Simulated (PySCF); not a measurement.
Gas-phase reaction: P₄ + 4 H₂ = 4 PH₂

Computed with PySCF (xtb for GFN2) and rigid-rotor harmonic-oscillator thermochemistry at 1 bar. † marks an energy on the PBE0/def2-TZVP geometry and frequencies; other levels use their own. CCSD(T) freezes the core. Open shells (unrestricted): PH₂ (multiplicity 2); the rest are closed-shell singlets. GFN2 has no spin-polarisation term. B3LYP is the form with VWN-RPA correlation. PH₂: computed as isolated molecules; such fragments, hydroxides, amides, oligomers or adducts are transient or little studied in the gas. CCSD(T) isn't extrapolated to the basis-set limit.

```tsv
level	ΔH°(298 K), kJ
B3LYP/def2-TZVP†	374
BLYP/def2-TZVP†	398
CCSD(T)/def2-TZVPP†	417
GFN2-xTB	373
M06-2X/def2-TZVP†	(withheld)
PBE/def2-TZVP†	(withheld)
PBE0/def2-SVP†	(withheld)
PBE0/def2-TZVP	429
LDA/def2-TZVP†	(withheld)
```

Q: What belongs in the gaps?

A: 
- M06-2X/def2-TZVP†, ΔH°(298 K), kJ: 490
- PBE/def2-TZVP†, ΔH°(298 K), kJ: 474
- PBE0/def2-SVP†, ΔH°(298 K), kJ: 355
- LDA/def2-TZVP†, ΔH°(298 K), kJ: 533
